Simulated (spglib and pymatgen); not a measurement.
**Sc$_{2}$VO$_{5}$: one structure**

```
Sc2VO5
1.0
   -3.89629     3.89629     7.28895
    3.89629    -3.89629     7.28895
    3.89629     3.89629    -7.28895
Sc V O
10 5 25
Direct
  0.30980   0.30980   0.00000
  0.69020   0.69020   0.00000
  0.19450   0.44090   0.65420
  0.55910   0.21330   0.75360
  0.78670   0.54030   0.34580
  0.45970   0.80550   0.24640
  0.14800   0.95720   0.45200
  0.04280   0.49480   0.19080
  0.50520   0.69600   0.54800
  0.30400   0.85200   0.80920
  0.87210   0.06450   0.60380
  0.93550   0.53930   0.80760
  0.46070   0.26830   0.39620
  0.73170   0.12790   0.19240
  0.00000   0.00000   0.00000
  0.00060   0.34050   0.84630
  0.65950   0.50580   0.66010
  0.49420   0.15430   0.15370
  0.84570   0.99940   0.33990
  0.30090   0.24700   0.73190
  0.75300   0.48490   0.05390
  0.51510   0.56900   0.26810
  0.43100   0.69910   0.94610
  0.13700   0.02970   0.72470
  0.97030   0.69500   0.10730
  0.30500   0.41230   0.27530
  0.58770   0.86300   0.89270
  0.61460   0.11460   0.50000
  0.88540   0.38540   0.50000
  0.07560   0.57560   0.50000
  0.42440   0.92440   0.50000
  0.25000   0.75000   0.50000
  0.76590   0.81640   0.42950
  0.18360   0.61310   0.94950
  0.38690   0.33640   0.57050
  0.66360   0.23410   0.05050
  0.90550   0.14480   0.91110
  0.85520   0.76630   0.76070
  0.23370   0.99440   0.08890
  0.00560   0.09450   0.23930
```

Determine the space group and list the independent atoms.

Tetragonal, point group -4, Pearson symbol tI80; the primitive cell holds 40 atoms. Sites, in one of the equivalent choices of origin:

Space group I-4 (No. 82); a = 7.793 Å, b = 7.793 Å, c = 14.578 Å, α = 90.00°, β = 90.00°, γ = 90.00°

```tsv
atom	site	symmetry	x	y	z
Sc	4e	2..	0.0000	0.0000	0.3098
Sc	8g	1	0.2039	0.5497	0.0094
Sc	8g	1	0.3694	0.1786	0.3266
V	8g	1	0.1019	0.2943	0.1664
V	2a	-4..	0.0000	0.0000	0.0000
O	8g	1	0.2532	0.4069	0.2526
O	8g	1	0.1610	0.1071	0.4080
O	8g	1	0.1913	0.0840	0.2210
O	4f	2..	0.0000	0.5000	0.1146
O	4f	2..	0.5000	0.0000	0.0756
O	2d	-4..	0.5000	0.0000	0.2500
O	8g	1	0.2600	0.3105	0.0764
O	8g	1	0.0752	0.8359	0.0696
```

The structure is the DFT-relaxed one (GGA, GGA+U or r2SCAN) of Materials Project entry mp-1201569. By spglib and pymatgen, symprec 0.01 Å.
